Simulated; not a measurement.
# 1T-MgBrI monolayer in a perpendicular field, part 2 of 3

Wanted: the out-of-plane response of the 1T-MgBrI monolayer. A positive field points along +c.

Plane-wave DFT, PBE-D3(BJ), built-in PAW (set soft_1); PAW set soft_1.

So far. Step 2 (Relaxing the slab): The lattice constant a goes from 4.040 to 3.993 Å.

## 3. Single point, field 0

A sawtooth potential applies the field, turning back in the middle of the vacuum. With the dipole correction the typed value is the field outside the slab. The induced dipole is small, so the SCF threshold is tight.

The cell differs from the one that the last finished run ended in (c 36.010 → 21.188 Å).

The input, input.yaml:

```yaml
crystal:
  lattice:
    - [3.9933817152, 0.0, 0.0]
    - [-1.9966908576, 3.4583700124, 0.0]
    - [0.0, 0.0, 21.1878031054]
  atoms:
    - { symbol: I, position: [0.6666666667, 0.3333333333, 0.4247726843] }
    - { symbol: Mg, position: [0.0, 0.0, 0.5067581332] }
    - { symbol: Br, position: [0.3333333333, 0.6666666667, 0.5752273157] }
kpoints:
  mp_grid: { grid: [12, 12, 1] }
  band_path:
    path: [[0, 0, 0], [0.5, 0, 0], [0.33333333, 0.33333333, 0], [0, 0, 0]]
    npoints: 16
hamiltonian:
  xc: pbe
  dispersion: d3bj
  pseudopotentials: { kind: paw, paw: { folder: soft_1 } }
scf:
  occupations: { method: fermi_dirac, width: 0.02585 }
  convergence: { dr2_threshold: 1.0e-10 }
efield:
  axis: 3
  dipole_correction: true
  ramp_position: 0.97
  ramp_width: 0.06
  amplitude: 0
output:
  dos: { projected: true, e_range: [-6, 5] }
  write_potential: true
  write_density: true
  volumetric_format: npy
  elf: true
```

Command:

```sh
$ dft run input.yaml --threads 2 --pin off --max-ram 3072MiB --backend cpu --events-out ev --progress --plain --runs-dir out
```

Numbers of over 12 decimals in the logs are rounded to 6 here.

Log:

```text
[...]
Crystal: 3 atoms, lattice volume = 292.616 Å³
Basis set: ecut = 420 eV, 5771 PW (Γ)
Bands: 21, of which v1, the nominal top of the filled ones, is band 17 counted from 1 (16 counted from 0)
Symmetry: 6 space group operations
[...]
k-points: 19 of 144 (time reversal used)
[...]
SCF iter   1: F=—  HF=-12224.624772 eV  |F-HF|=—  |Δ(HF+E_count)|=         —  Δρ=1.12e-2  dr2=6.96e-1  ethr=2.15e-3  p=0.000 e·Å  D=3.62e-7 V/Å  ΔV_dip=-0.00 eV  dr2_dipole=1.49e-6  V_vac-E_F(+/−)=4.66/4.66 eV  ⟨swp⟩=1.0  Hψ=3351  notcnv=0
efield: sawtooth ramp at fractional position 0.9700 (set: `efield.ramp_position`, or a place that a band, a saddle search or an elastic batch's reference lends), width 0.0600; the density the first Hamiltonian is built on has a dipole p = 0.000 e·Å; the dipole correction subtracts the counter field D = 3.62e-7 V/Å, which shifts the + side's vacuum level by -0.00 eV against the − side's; the planar-averaged density in the ramp window peaks in size at 4.3e-6 e/Å³
[...]
SCF iter   2: F=—  HF=-12224.444607 eV  |F-HF|=—  |Δ(HF+E_count)|=   1.80e-1  Δρ=5.11e-3  dr2=9.28e-2  ethr=2.05e-3  p=-0.002 e·Å  D=-1.11e-3 V/Å  ΔV_dip=0.02 eV  dr2_dipole=5.53e-7  V_vac-E_F(+/−)=4.56/4.54 eV  ⟨swp⟩=2.7  Hψ=604  notcnv=0
[...]
SCF iter  10: F=-12224.440578 eV  HF=-12224.440578 eV  |F-HF|=5.09e-11  |Δ(HF+E_count)|=  7.95e-10  Δρ=1.38e-7  dr2=3.11e-11  ethr=1.00e-12  p=-0.004 e·Å  D=-2.77e-3 V/Å  ΔV_dip=0.06 eV  dr2_dipole=2.76e-14  V_vac-E_F(+/−)=4.39/4.33 eV  ⟨swp⟩=3.4  Hψ=1631  notcnv=0
SCF 1 converged in 10 iterations: F = -12224.440578 eV  dr2 = 3.11e-11
[...]
NSCF: frozen V_eff on 49 k-points
efield: sawtooth ramp at fractional position 0.9700 (kept from the solve that this one continues, or follows in the run), width 0.0600; the density the first Hamiltonian is built on has a dipole p = -0.004 e·Å; the dipole correction subtracts the counter field D = -2.77e-3 V/Å, which shifts the + side's vacuum level by +0.06 eV against the − side's; the planar-averaged density in the ramp window peaks in size at 4.2e-6 e/Å³
WARN: The output density's exchange-correlation potential varies sharply where the density is thin. Do not read a vacuum level from v_tot or v_xc, or from such a field of the output density. On a cell that repeats whose density bears no net charge and no dipole along the vacuum's axis use v_es (v_loc + v_h of the components); under efield.dipole_correction with no amplitude use v_es + v_field, which holds any externa [...]
SCF converged after 10 iterations
Free energy (F): -12224.440578 eV
[...]
Internal energy: -12224.440578 eV  (E = F + TS)
E sigma→0 (E₀):  -12224.440578 eV
Fermi energy:    -1.039378 eV
Dipole field:    D = -0.002767 V/Å  (p = -0.004474 e·Å, saw-weighted, corrected)
Work function:   Φ+ = 4.3859 eV   Φ− = 4.3272 eV
Levels:          The Fermi level and band energies are counted from a zero that moves with the ramp; work functions are not
[...]
--- Band table (eV; the first three rows and the last of 19) ---
  k-point 0: bands = [... 13 lower, -4.4249, -4.1324, -2.8345, -2.8345, 0.7309, 2.1980, 2.9566, 3.0824]
  k-point 1: bands = [... 13 lower, -4.4673, -4.0818, -3.1552, -2.8933, 0.9739, 2.4890, 3.0290, 3.1278]
  k-point 2: bands = [... 13 lower, -4.5791, -4.0572, -3.8246, -3.0457, 1.4903, 2.7145, 3.1158, 3.3761]
  k-point 18: bands = [... 13 lower, -5.8113, -5.2973, -4.3721, -3.9706, 1.7738, 3.4219, 3.9584, 5.0275]
```

It took 15 s on 2 threads of Arm Neoverse V1, shared host; peak memory 0.51 GiB.

This step gave:

```yaml
dipole_along_the_normal: -0.004474 e·Å
gap_along_the_path: 3.565 eV
smallest_direct_gap_along_the_path: 3.565 eV
step_between_the_vacuum_levels: 0.05862 eV
ionisation_energy_upper_face: 6.181 eV
electron_affinity_upper_face: 2.616 eV
ionisation_energy_lower_face: 6.122 eV
gap_the_smaller_of_path_and_mesh: 3.565 eV
```

Running mean over a fixed 2.5 Å (it still follows the layers) of the planar mean; the ramp of the sawtooth is left out. Table of electron's electrostatic potential energy less the Fermi level by z:

```
z (Å)  electron's electrostatic potential energy less the Fermi level (eV)
 2.94                                                                 4.33
 3.38                                                                 4.33
 3.83                                                                 4.33
 4.12                                                                 4.33
 4.56                                                                 4.33
 5.00                                                                 4.33
 5.44                                                                 4.32
 5.89                                                                 4.30
 6.18                                                                 4.26
 6.62                                                                 4.06
 7.06                                                                 3.30
 7.50                                                                 1.60
 7.95                                                               -0.302
 8.39                                                                -2.21
 8.68                                                                -3.17
 9.12                                                                -4.36
 9.56                                                                -5.72
10.01                                                                -5.96
10.45                                                                -5.59
10.74                                                                -5.61
11.18                                                                -6.11
11.62                                                                -6.13
12.07                                                                -4.45
12.51                                                                -2.61
12.80                                                                -1.64
13.24                                                                0.241
13.68                                                                 2.37
14.13                                                                 3.79
14.57                                                                 4.24
15.01                                                                 4.35
15.30                                                                 4.37
15.74                                                                 4.38
16.19                                                                 4.38
16.63                                                                 4.39
17.07                                                                 4.39
17.36                                                                 4.39
17.80                                                                 4.39
18.25                                                                 4.39
```

The density of states has structure finer than the step of the table below, so its rows give means over 0.25 eV, whole bins alone (the curve runs from -6 to 3.76 eV). Peaks (eV: height): -5.610: 5.96, -5.310: 10.2, -5.010: 6.69, -3.880: 13.8, -2.940: 18.0, 2.790: 6.95.

Density of states against energy, zero at the Fermi level of the run, which the smearing sets inside the gap; means over each step:

```
energy (eV)  density of states (states/eV a cell)
      -5.75                                  2.74
      -5.50                                  2.83
      -5.25                                  3.45
      -5.00                                  3.34
      -4.75                                  1.92
      -4.50                                  1.90
      -4.25                                  2.20
      -4.00                                  4.97
      -3.75                                  4.42
      -3.50                                  2.07
      -3.25                                  2.05
      -3.00                                  7.77
      -2.75                                  2.86
      -2.50                                  2.31
      -2.25                                  1.38
      -2.00                                  1.06
      -1.75                                 0.230
      -1.50                                     0
      -1.25                                     0
      -1.00                                     0
      -0.75                                     0
      -0.50                                     0
      -0.25                                     0
       0.00                                     0
       0.25                                     0
       0.50                                     0
       0.75                                     0
       1.00                                     0
       1.25                                     0
       1.50                                     0
       1.75                                0.0313
       2.00                                 0.597
       2.25                                  1.32
       2.50                                  1.80
       2.75                                  3.44
       3.00                                 0.881
       3.25                                0.0377
       3.50                                 0.486
```

Projected DOS per atom over height of the atomic layer and energy from the Fermi level. Layers: I Mg Br from below.

Ten even steps from '0' (0.00 states/eV) to '9' (3.48 states/eV), each cell a mean:
```
000
000
140
010
000
000
000
000
000
000
000
000
100
300
701
903
204
309
004
304
214
113
```
Columns: height of the atomic layer (Å) from 9 to 12.2 (not evenly spaced); rows upwards: energy from the Fermi level (eV) from -5.96 to 3.76.

Electronic bands along the path, in eV, zero at the Fermi level of the run, which the smearing sets inside the gap:

```
  point  band 14  band 15  band 16  band 17  band 18  band 19  band 20  band 21
      Γ    -3.39    -3.09    -1.80    -1.80     1.77     3.24     4.00     4.12
halfway    -3.68    -3.52    -2.93    -2.20     2.76     3.57     4.26     4.83
      M    -3.95    -3.87    -3.00    -2.54     1.97     3.62     3.98     5.10
halfway    -4.44    -3.91    -3.08    -2.94     2.52     4.43     4.54     5.19
      K    -4.77    -4.26    -3.33    -2.93     2.81     4.46     5.00     6.07
halfway    -4.11    -3.50    -2.95    -2.54     3.06     4.04     4.23     5.13
      Γ    -3.39    -3.09    -1.80    -1.80     1.77     3.24     4.00     4.12
```

The electronic bands as a text plot (rows in eV, shown from -5.9 to 4.1 only):

```
    3.9 |+++++++         +++++++++                  +++++++++++++
    3.5 |  ++   +++++++++++++++                             ++++
    3.1 |++                                     +++++++++       +
    2.7 |      +++++++             +++++++++++++         +
    2.2 |   +++       ++++++   ++++                       +++
    1.8 |+++                +++                              ++++
    1.4 |
    1.0 |
    0.6 |
    0.1 |
   -0.3 |
   -0.7 |
   -1.1 |
   -1.5 |
   -2.0 |**********                                      ********
   -2.4 |   ***    ************                     *****   *
   -2.8 |      *************   *****************************
   -3.2 |**********         ***    ****************   ***********
   -3.6 | **************                        ****** *********
   -4.0 |    ****     ******************* ******   ****  ***
   -4.5 |        ***              ***    *     **** *****
   -4.9 |           *****            ***************
   -5.3 |*************   ************            ****************
   -5.7 |             ***************************
         Γ                   M           K                      Γ
```

Valence density in the ca plane at fractional y = 0.000, with atoms of Mg within 0.2 Å of it. It is the smooth field of the valence electrons, not physical close to the nuclei.

Ten steps, logarithmic in the rise over the least value, from '0' (0 e/Å³) to '9' (22 e/Å³), each cell a mean:
```
00000000000000000000001588400000000000000000
00000000000000000000000132100000000000000000
00000000000000000001111000011000000000000000
00000000000000000011111000111110000000000000
00000000000000000112211000111110000000000000
00000000000000000112211000111110000000000000
00000000000000000011111000011100000000000000
00000000000000000000110011000000000000000000
00000000000000000000000366200000000000000000
00000000000000000000001799500000000000000000
```
Columns run along c (16.0 Å, from fractional 0.09 to 0.84 of the cell), rows up along a (4.0 Å). Atoms in or near the plane, at fractional coordinates: Mg at (0.51, 0.00).

Electrostatic potential energy in the ca plane at fractional y = 0.000, with atoms of Mg within 0.2 Å of it. With pseudopotentials it is smooth inside the atoms' cores, unlike the true potential.

Ten even steps from '0' (-17 eV) to '9' (3 eV), each cell a mean:
```
99999999999999999999873000047899999999999999
99999999999999999999875200368899999999999999
99999999999999999988877655678899999999999999
99999999999999999876678888877889999999999999
99999999999999999865567888877789999999999999
99999999999999999876568888877789999999999999
99999999999999999987777777778899999999999999
99999999999999999998876423578899999999999999
99999999999999999999874000157899999999999999
99999999999999999999862000037899999999999999
```
Columns run along c (16.0 Å, from fractional 0.09 to 0.84 of the cell; values clipped at the 3rd and 97th percentile), rows up along a (4.0 Å). Atoms in or near the plane, at fractional coordinates: Mg at (0.51, 0.00).

ELF in the ca plane at fractional y = 0.000, with atoms of Mg within 0.2 Å of it. It is the smooth field of the valence electrons, not physical close to the nuclei.

Ten even steps from '0' (0.00) to '9' (0.78), each cell a mean:
```
00000000000000011013341000000000000000000000
00000000000012234311210232100000000000000000
00000000000246788741014776431000000000000000
00000000002579999973137999853100000000000000
00000000013689999973138999974200000000000000
00000000013689999973137999864100000000000000
00000000001368899862126888642100000000000000
00000000000124566520002554210000000000000000
00000000000000122113430111000000000000000000
00000000000000001023132000000000000000000000
```
Columns run along c (16.0 Å, from fractional 0.16 to 0.92 of the cell), rows up along a (4.0 Å). Atoms in or near the plane, at fractional coordinates: Mg at (0.51, 0.00).

The gap is 3.57 eV, with the valence edge 6.18 eV and the conduction edge 2.62 eV under the upper vacuum level. Spin-orbit coupling, left out in this run, matters for the bands of elements this heavy.

## 4. Atoms held, field 0.1 V/Å

Edit input.yaml of step 3 so:

```diff
@@ -24,7 +24,6 @@
   dipole_correction: true
-  ramp_position: 0.97
-  ramp_width: 0.06
-  amplitude: 0
+  ramp_position: 0.9481
+  ramp_width: 0.0949
+  amplitude: 0.1
 output:
-  dos: { projected: true, e_range: [-6, 5] }
   write_potential: true
@@ -32,2 +31 @@
   volumetric_format: npy
-  elf: true
```

Log:

```text
[...]
Crystal: 3 atoms, lattice volume = 292.616 Å³
Basis set: ecut = 420 eV, 5771 PW (Γ)
Bands: 21, of which v1, the nominal top of the filled ones, is band 17 counted from 1 (16 counted from 0)
Symmetry: 6 space group operations
[...]
k-points: 19 of 144 (time reversal used)
[...]
--- Band table (eV; the first three rows and the last of 19) ---
  k-point 0: bands = [... 13 lower, -4.3980, -4.1371, -2.8648, -2.8648, 0.7439, 2.1530, 2.7157, 3.2999]
  k-point 1: bands = [... 13 lower, -4.4407, -4.0872, -3.1845, -2.9233, 0.9866, 2.4186, 2.8264, 3.3420]
  k-point 2: bands = [... 13 lower, -4.5532, -4.0731, -3.8442, -3.0749, 1.5006, 2.6458, 3.0056, 3.5066]
  k-point 18: bands = [... 13 lower, -5.8156, -5.3105, -4.3683, -3.9960, 1.7637, 3.3975, 3.9530, 5.0400]
[key lines of the parts left out:]
SCF converged after 11 iterations
Free energy (F): -12224.441965 eV
Fermi energy:    -1.048016 eV
Dipole field:    D = 0.019926 V/Å  (p = 0.032222 e·Å, saw-weighted, corrected)
```

Wall time 17 s (2 threads); peak memory 0.46 GiB.

The dipole is 0.0322 e·Å, 0.0367 e·Å from its value without field, and the gap 3.609 eV.

(Continued in part 3 of 3.)

[Logs are printed without paths, hosts, clocks, repeated set-up lines and the standing remarks that a program may print on its own settings, such as how far it seeks lower states.]

[Hosts, paths, dates, database ids (printed as entryN), source tags and the programs' standing remarks are cut or masked in the printed files.]

[Maps of the electrostatic potential energy from the program leave out the sawtooth potential of an applied field or a dipole correction, so their vacuum need not be flat; planar profiles and work functions include it.]

[The density of states shown here was stored with 400 of the rows of the run's finer table, so its peaks can read low, often by over a quarter, or be missed, and its means over a window can be off by a tenth or more.]
